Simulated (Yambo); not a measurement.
Yambo run on GaP (wurtzite, space group P6_3mc, No. 186) under isotropic strain of -3 % on all lattice vectors. The wavefunctions come from this Quantum ESPRESSO step (PBE, PseudoDojo stringent norm-conserving files, scalar-relativistic):

```
&CONTROL
  calculation = 'nscf'
  pseudo_dir = './pseudo'
  outdir = './out'
/
&SYSTEM
  ibrav = 0
  nat = 4
  ntyp = 2
  ecutwfc = 114.0
  ecutrho = 456.0
  occupations = 'fixed'
  force_symmorphic = .true.
  nbnd = 362
/
&ELECTRONS
  conv_thr = 4e-09
  diago_full_acc = .true.
  diago_thr_init = 1e-08
/
ATOMIC_SPECIES
P 30.9738 P.upf
Ga 69.7230 Ga.upf
CELL_PARAMETERS angstrom
  3.719750521253   0.000000000000   0.000000000000
 -1.859875260627   3.221398447146   0.000000000000
  0.000000000000   0.000000000000   6.127337798959
ATOMIC_POSITIONS crystal
P   0.666666667000   0.333333333000   0.873771855900
P   0.333333333667   0.666666666333   0.373771855900
Ga   0.666666667000   0.333333333000   0.500228144100
Ga   0.333333333667   0.666666666333   0.000228144100
K_POINTS automatic
3 3 2 0 0 0
```

Yambo input:

```
rim_cut
gw0
dyson
el_el_corr
HF_and_locXC
ppa
em1d
RandQpts= 1000000
RandGvec= 1 Ry
EXXRLvcs= 114 Ry
VXCRLvcs= 456 Ry
Chimod= "HARTREE"
% BndsRnXp
 9 | 361 |
%
NGsBlkXp= 15 Ry
% LongDrXp
 1.0 | 1.0 | 1.0 |
%
PPAPntXp= 27.2114 eV
% GbndRnge
 1 | 361 |
%
GTermKind= "BG"
DysSolver= "n"
ExtendOut
% QPkrange
 1 | 1 | 26 | 27 |
 2 | 2 | 26 | 27 |
 6 | 6 | 26 | 27 |
%
```

k points by index: 1 = Γ, 2 = A, 6 = H.

Table of the .qp output:

```
#    K-point    Band    Eo [eV]    E [eV]    E-Eo [eV]    Vxc [eV]    Vnlxc [eV]    Sc|Eo [eV]    Sc|E [eV]    dSc/dw|Eo [eV]    Re(Z)    Im(Z)
#
    1    26    0.000000    -0.799352    -0.799352    -13.79004    -15.86412    1.059480    1.274724    -7.326597    0.787866    -0.001303
    1    27    1.605821    1.700407    0.094586    -12.27959    -7.702899    -4.458614    -4.482110    -6.751808    0.801200    -0.001267
    2    26    -0.809914    -1.625850    -0.815936    -13.37891    -15.74836    1.332794    1.553512    -7.360165    0.787101    -0.001329
    2    27    2.426640    2.547547    0.120907    -12.11697    -7.327631    -4.638098    -4.668427    -6.819398    0.799609    -0.001287
    6    26    -1.981185    -2.772009    -0.790824    -12.77124    -15.20808    1.429883    1.646024    -7.436327    0.785371    -0.001362
    6    27    2.566671    2.642375    0.075705    -11.85320    -7.489324    -4.269684    -4.288175    -6.637214    0.803913    -0.001266
```
(The two width columns are left out.) Convergence of these settings isn't established.

Spin-orbit coupling is not included.

Geometry strained from the cell relaxed with PBEsol, atoms relaxed again.

This is not the ordinary phase of the substance; no match was found in the copy of COD used, and its stability was not checked.
